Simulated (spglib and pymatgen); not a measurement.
Space group P2₁/c (No. 14); a = 5.8249 Å, b = 5.9516 Å, c = 10.1356 Å, α = γ = 90.00°, β = 124.94°

```json
[
 {"atom": "Sr", "site": "4e", "symmetry": "1", "x": "0.2415", "y": "0.4582", "z": "0.2520"},
 {"atom": "Ho", "site": "2d", "symmetry": "-1", "x": "0.5000", "y": "0.0000", "z": "0.5000"},
 {"atom": "Ta", "site": "2a", "symmetry": "-1", "x": "0.0000", "y": "0.0000", "z": "0.0000"},
 {"atom": "O", "site": "4e", "symmetry": "1", "x": "0.3150", "y": "0.0255", "z": "0.2354"},
 {"atom": "O", "site": "4e", "symmetry": "1", "x": "0.1507", "y": "0.2263", "z": "0.4542"},
 {"atom": "O", "site": "4e", "symmetry": "1", "x": "0.7639", "y": "0.1976", "z": "0.0393"}
]
```

### Question
Which reflections appear in the electron diffraction pattern down [100]?

### Answer
one of each Friedel pair, out to 0.80 1/Å (kinematic intensities, thin crystal, no double diffraction; above 0.5 % of the strongest):

| hkl | g (1/Å) | d (Å) | I (%) |
|---|---|---|---|
| 002 | 0.241 | 4.154 | 7.3 |
| 020 | 0.336 | 2.976 | 85 |
| 021 | 0.357 | 2.801 | 2.3 |
| 0 2 -1 | 0.357 | 2.801 | 2.3 |
| 004 | 0.481 | 2.077 | 100 |
| 023 | 0.493 | 2.027 | 3.8 |
| 0 2 -3 | 0.493 | 2.027 | 3.8 |
| 024 | 0.587 | 1.703 | 41 |
| 0 2 -4 | 0.587 | 1.703 | 41 |
| 040 | 0.672 | 1.488 | 37 |
| 041 | 0.683 | 1.465 | 3.4 |
| 0 4 -1 | 0.683 | 1.465 | 3.4 |
| 042 | 0.714 | 1.401 | 5.5 |
| 0 4 -2 | 0.714 | 1.401 | 5.5 |
| 026 | 0.797 | 1.255 | 0.8 |
| 0 2 -6 | 0.797 | 1.255 | 0.8 |

Coordinates from mp-1189408 of the Materials Project (computed, not measured). (spglib and pymatgen; tolerance 0.01 Å.)
